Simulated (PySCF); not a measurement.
Zr(OH)4, SMILES [OH][Zr]([OH])([OH])[OH], singlet (PBE0/def2-SVP optimised geometry):

```
9

Zr    -0.960    -1.358     0.000
O      0.967    -1.358     0.000
H      1.921    -1.350    -0.001
O     -1.602     0.459     0.000
H     -1.921     1.358    -0.005
O     -1.606    -2.265    -1.573
H     -1.927    -2.720    -2.348
O     -1.598    -2.267     1.575
H     -1.907    -2.716     2.358
```

Calculation: PBE0/def2-TZVP, def2 effective core potentials past Kr (PySCF).

Q: What are the frontier orbital energies and the dipole moment?

A: HOMO-2 -8.47 eV, HOMO-1 -8.47 eV, HOMO -8.46 eV, LUMO 0.04 eV, LUMO+1 0.84 eV; dipole moment 0.01 D.

On the same geometry PBE/def2-TZVP, def2 effective core potentials past Kr (PySCF) gives HOMO-2 -6.79 eV, HOMO-1 -6.79 eV, HOMO -6.79 eV, LUMO -0.62 eV, LUMO+1 0.08 eV; dipole moment 0.01 D.
